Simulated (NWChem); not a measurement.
Molecule: C2H2N3, doublet; SMILES C1=NC=N[N]1

```xyz
7

C      0.3105    -1.0395     0.0000
N      1.1910    -0.0478     0.0000
C      0.3929     1.0118     0.0000
N     -0.9792     0.6754     0.0000
N     -1.0305    -0.5933     0.0000
H      0.5618    -2.1018     0.0000
H      0.7292     2.0503     0.0000
```
Atoms are numbered in this order, from 1.

All runs: NWChem. Spin-unrestricted. In the optimisation the excess spin sits in a" (Cs, its own frame). Geometry: optimised at PBE0/def2-SVP, spin-unrestricted. No stability test was run on the SCF state. Level: M06-2X/def2-SVP with SMD (1 M gas to 1 M solution), gas-phase geometry. Reactions with the solvent are ignored.

Problem. Among these, which solvent gives the highest value of “solvation free energy (kcal/mol)”?
A. water
B. toluene
C. methanol
D. cyclohexane

Solution. D, cyclohexane. Values: water -10.0; methanol -8.5; toluene -7.9; cyclohexane -7.0
